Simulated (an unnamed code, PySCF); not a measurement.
Species: C2H2, net charge 0, singlet state. SMILES: [C]=C
Geometry: optimised at B3LYP-D3(BJ)/def2-TZVP (unnamed code).

Property: atomisation energy (electronic, to ground-state atoms), in eV. Cores are frozen in the correlated levels unless marked. Open shells are spin-unrestricted. No spin-orbit coupling. Non-relativistic. The coupled-cluster limit lacks core correlation, which all-electron functionals hold. CBS(X,Y): correlation extrapolated as X^-3; Hartree-Fock from the larger set.

```tsv
level	program	atomisation energy (eV)
TPSS-D4/def2-TZVPD	PySCF + dftd4	15.69
M06-L/def2-TZVPD	PySCF	15.62
PBE0/STO-3G	unnamed code	17.44
RI-MP2/def2-QZVPP	unnamed code	15.48
SCS-MP2/cc-pVDZ	unnamed code	14.29
SCS-MP2/def2-TZVPP	unnamed code	15.25
```

What does CCSD(T)/CBS(aug-cc-pVTZ,aug-cc-pVQZ) (unnamed code) give?

15.53 eV, so SCS-MP2/def2-TZVPP differs from it by -0.28 eV.
